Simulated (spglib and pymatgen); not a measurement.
Y2Co17: a form to analyse

Space group P6₃/mmc (No. 194); a = 8.322 Å, b = 8.322 Å, c = 8.144 Å, α = 90.00°, β = 90.00°, γ = 120.00°

| atom | site | symmetry | x | y | z |
|---|---|---|---|---|---|
| Y | 2d | -6m2 | 0.6667 | 0.3333 | 0.2500 |
| Y | 2b | -6m2 | 0.0000 | 0.0000 | 0.2500 |
| Co | 12j | m.. | 0.0459 | 0.3752 | 0.2500 |
| Co | 6g | .2/m. | 0.5000 | 0.5000 | 0.5000 |
| Co | 4f | 3m. | 0.3333 | 0.6667 | 0.1078 |
| Co | 12k | .m. | 0.3336 | 0.1668 | 0.0187 |

### Question
List the spots of the zero-order Laue zone for the beam along [101].

### Answer
one of each Friedel pair, out to 0.52 1/Å (kinematic intensities, thin crystal, no double diffraction; above 0.5 % of the strongest):

| hkl | g (1/Å) | d (Å) | I (%) |
|---|---|---|---|
| 010 | 0.139 | 7.207 | 2.3 |
| 1 0 -1 | 0.185 | 5.397 | 0.7 |
| 1 -1 -1 | 0.185 | 5.397 | 0.7 |
| 2 -1 -2 | 0.344 | 2.910 | 19 |
| 2 0 -2 | 0.371 | 2.699 | 4.9 |
| 2 -2 -2 | 0.371 | 2.699 | 4.9 |
| 1 2 -1 | 0.387 | 2.583 | 2.7 |
| 1 -3 -1 | 0.387 | 2.583 | 2.7 |
| 030 | 0.416 | 2.402 | 84 |
| 2 1 -2 | 0.442 | 2.264 | 3.5 |
| 2 -3 -2 | 0.442 | 2.264 | 3.5 |
| 1 3 -1 | 0.515 | 1.941 | 2.9 |
| 1 -4 -1 | 0.515 | 1.941 | 2.9 |
| 3 -1 -3 | 0.520 | 1.923 | 11 |
| 3 -2 -3 | 0.520 | 1.923 | 11 |

Coordinates from mp-570718 of the Materials Project (computed, not measured). By spglib and pymatgen, symprec 0.01 Å.
